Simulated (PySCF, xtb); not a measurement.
ethyl acetate (C4H8O2), SMILES CCOC(C)=O.

GFN2-xTB (xtb 6.7.1) at its own geometry gives an orbital gap of 5.18 eV and a dipole moment of 2.25 D.

Geometry optimised at r2SCAN-D4/def2-SVP. One conformer was computed; it need not be the lowest.

### Question
What does CAM-B3LYP/def2-TZVP (PySCF) give? (Estimate from the structure and the level; the computed values follow.)

### Answer
gap 10.92 eV (levels -9.42 and 1.50 eV), dipole 1.87 D.
